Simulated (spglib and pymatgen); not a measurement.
# KCl in Pm-3m

```cif
data_ClK
_chemical_formula_sum 'K1 Cl1'
_space_group_name_H-M_alt 'Pm-3m'
_space_group_IT_number 221
_space_group_name_Hall '-P 4 2 3'
_cell_length_a 3.83920
_cell_length_b 3.83920
_cell_length_c 3.83920
_cell_angle_alpha 90.000
_cell_angle_beta 90.000
_cell_angle_gamma 90.000
loop_
_atom_site_label
_atom_site_type_symbol
_atom_site_symmetry_multiplicity
_atom_site_Wyckoff_symbol
_atom_site_fract_x
_atom_site_fract_y
_atom_site_fract_z
_atom_site_occupancy
K1 K 1 a 0.00000 0.00000 0.00000 1
Cl1 Cl 1 b 0.50000 0.50000 0.50000 1
```

Problem. Describe the stacking of atomic layers parallel to (001) and the surface mesh of an ideal cut.

Solution. Surface mesh 3.839 Å × 3.839 Å, angle 90.0°, area 14.74 Å². The stacking repeats (up to a lateral shift) every 3.839 Å. Layers (atoms within 0.1 Å grouped), per mesh:

| layer | height (Å) | atoms | formal charge | gap to next (Å) |
|---|---|---|---|---|
| 1 | 0.00 | K | +1 | 1.92 |
| 2 | 1.92 | Cl | -1 | 1.92 |

With formal charges K +1, Cl -1: every repeat unit of whole layers carries a dipole, Tasker type III (polar); the ideal cut needs charge compensation.

The structure is the DFT-relaxed one (GGA, GGA+U or r2SCAN) of Materials Project entry mp-23289. Analysis: spglib and pymatgen, 0.01 Å.
